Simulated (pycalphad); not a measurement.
# Effect of Cr content in Zn-Cr

Computed with pycalphad from the COST 507 light-alloy database (1999), at 1 atm. The database dates from 1999; later assessments differ in places, in temperatures and in the compounds included. Amounts are mole fractions of atoms. Kinetics are ignored, which matters at the lower temperatures.

### Question
One of these alloys has its liquidus at 819 °C, its solidus at 419 °C, and holds CRZN17 0.64, HCP_ZN 0.36 at 97 °C. Which?
(A) Zn-2.35Cr (at.%)
(B) Zn-3.53Cr (at.%)
(C) Zn-4.7Cr (at.%)

### Answer
B, Zn-3.53Cr (at.%). The others: Zn-2.35Cr (at.%), liquidus 744, solidus 419; Zn-4.7Cr (at.%), liquidus 876, solidus 419

Database names, with the compositions (at.%) that they take in these runs: CRZN17: Zn 94 Cr 6. HCP_ZN is hcp (Zn).
